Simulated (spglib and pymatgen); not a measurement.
**Ta$_{4}$Co$_{2}$C: a form to analyse**

An unreduced description of a crystal follows.

```cif
data_C4Co8Ta16
_chemical_formula_sum 'C4 Co8 Ta16'
_space_group_name_H-M_alt 'P 1'
_space_group_IT_number 1
_cell_length_a 14.26307
_cell_length_b 8.23479
_cell_length_c 8.23479
_cell_angle_alpha 90.000
_cell_angle_beta 106.779
_cell_angle_gamma 30.000
loop_
_space_group_symop_operation_xyz
  'x, y, z'
loop_
_atom_site_label
_atom_site_type_symbol
_atom_site_fract_x
_atom_site_fract_y
_atom_site_fract_z
_atom_site_occupancy
C1 C 0.08124 0.51142 0.57128 1
C2 C 0.08124 0.51142 0.07128 1
C3 C 0.58124 0.01142 0.07128 1
C4 C 0.58124 0.51142 0.07128 1
Co1 Co 0.16740 0.04602 0.36436 1
Co2 Co 0.16740 0.71834 0.36436 1
Co3 Co 0.99508 0.30450 0.77820 1
Co4 Co 0.99508 0.97682 0.77820 1
Co5 Co 0.66740 0.63218 0.45052 1
Co6 Co 0.49508 0.39066 0.36436 1
Co7 Co 0.66740 0.63218 0.77820 1
Co8 Co 0.49508 0.39066 0.69204 1
Ta1 Ta 0.33124 0.32417 0.13403 1
Ta2 Ta 0.83124 0.69867 0.00853 1
Ta3 Ta 0.45574 0.44967 0.00853 1
Ta4 Ta 0.83124 0.07417 0.00853 1
Ta5 Ta 0.83124 0.07417 0.38403 1
Ta6 Ta 0.33124 0.94867 0.75853 1
Ta7 Ta 0.95574 0.69967 0.75853 1
Ta8 Ta 0.58124 0.51142 0.57128 1
Ta9 Ta 0.83124 0.69867 0.38403 1
Ta10 Ta 0.70674 0.57317 0.13403 1
Ta11 Ta 0.58124 0.01142 0.57128 1
Ta12 Ta 0.33124 0.32417 0.75853 1
Ta13 Ta 0.08124 0.01142 0.07128 1
Ta14 Ta 0.08124 0.01142 0.57128 1
Ta15 Ta 0.20674 0.32317 0.38403 1
Ta16 Ta 0.33124 0.94867 0.13403 1
```

### Question
What is the symmetry of this crystal? Give space group, standard cell and sites.

### Answer
Cubic, point group m-3m, Pearson symbol cF112; the primitive cell holds 28 atoms. Sites, in one of the equivalent choices of origin:

Space group Fd-3m, origin choice 1 (No. 227); a = b = c = 11.6457 Å, α = β = γ = 90.00°

| atom | site | symmetry | x | y | z |
|---|---|---|---|---|---|
| Ta | 16c | .-3m | 0.1250 | 0.1250 | 0.1250 |
| Ta | 48f | 2.mm | 0.0000 | 0.0000 | 0.3123 |
| Co | 32e | .3m | 0.3319 | 0.3319 | 0.3319 |
| C | 16d | .-3m | 0.6250 | 0.6250 | 0.6250 |

Coordinates from mp-1194051 of the Materials Project (computed, not measured). (spglib and pymatgen; tolerance 0.01 Å.)
